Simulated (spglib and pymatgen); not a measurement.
```yaml
crystal:
  lattice:
    - [6.18300, 0.00000, 0.00000]
    - [0.00000, 3.61867, 0.00000]
    - [-1.93317, 0.00000, 6.35036]
  atoms:
    - { symbol: Ho, position: [0.28721, 0.75000, 0.11455] }
    - { symbol: Ho, position: [0.71279, 0.25000, 0.88545] }
    - { symbol: H, position: [0.87394, 0.75000, 0.23039] }
    - { symbol: H, position: [0.12606, 0.25000, 0.76961] }
    - { symbol: H, position: [0.65550, 0.25000, 0.30543] }
    - { symbol: H, position: [0.34450, 0.75000, 0.69457] }
    - { symbol: Cl, position: [0.23241, 0.25000, 0.42984] }
    - { symbol: Cl, position: [0.76759, 0.75000, 0.57016] }
    - { symbol: O, position: [0.89555, 0.75000, 0.09029] }
    - { symbol: O, position: [0.10445, 0.25000, 0.90971] }
    - { symbol: O, position: [0.55264, 0.25000, 0.16206] }
    - { symbol: O, position: [0.44736, 0.75000, 0.83794] }
```

Q: Convert this structure to an XYZ file.

A: 
```xyz
12
Lattice="6.1830 0.0000 0.0000 0.0000 3.6187 0.0000 -1.9332 0.0000 6.3504" Properties=species:S:1:pos:R:3 pbc="T T T"
Ho     1.5544     2.7140     0.7274
Ho     2.6955     0.9047     5.6229
H      4.9582     2.7140     1.4631
H     -0.7084     0.9047     4.8873
H      3.4625     0.9047     1.9396
H      0.7873     2.7140     4.4108
Cl     0.6060     0.9047     2.7296
Cl     3.6438     2.7140     3.6207
O      5.3626     2.7140     0.5734
O     -1.1128     0.9047     5.7770
O      3.1037     0.9047     1.0291
O      1.1461     2.7140     5.3212
```

Structure: Materials Project mp-976713, relaxed with DFT. By spglib and pymatgen, symprec 0.01 Å.
